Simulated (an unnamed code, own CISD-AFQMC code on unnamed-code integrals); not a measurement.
CHF, SMILES `[CH]F` (lower singlet) (charge 0, multiplicity 1). This singlet lies 0.67 eV below the relaxed triplet at the level composite: frozen-core CCSD(T) with HF/cc-pV5Z and the correlation energy extrapolated as X^-3 from cc-pVQZ and cc-pV5Z, plus phaseless AFQMC minus CCSD(T) in cc-pVTZ // PBE0-D3(BJ)/def2-TZVP (unnamed code).

Cartesian coordinates (Å):
```xyz
3

C     -0.1057     0.4983     0.0000
F      0.9978    -0.1899     0.0000
H     -0.8921    -0.3084     0.0000
```
Charge 0, spin multiplicity 1.

Frozen-core correlation energies in cc-pVDZ at a geometry from PBE0-D3(BJ)/def2-TZVP, on an HF energy of -137.76520 Ha (<S^2> = 0.00, restricted and unstable towards unrestricted orbitals). Wave-function levels are from the unnamed code, the walk from an own CISD-AFQMC code on the unnamed code integrals (time step 0.005/Ha, trial state from CCSD amplitudes, largest double 0.09).

```json
[
 {"level": "MP2", "correlation energy (mHa)": "-297.4"},
 {"level": "CCSD", "correlation energy (mHa)": "-319.1"},
 {"level": "CCSD(T)", "correlation energy (mHa)": "-326.7"},
 {"level": "CCSDTQ", "correlation energy (mHa)": "-328.1"}
]
```

Problem. What correlation energy does phaseless AFQMC give, and where does it lie among these levels?

Solution. -327.4 ± 0.4 mHa (one standard error). AFQMC minus each level: MP2 -30.0 mHa, CCSD -8.3 mHa, CCSD(T) -0.7 mHa, CCSDTQ +0.7 mHa.
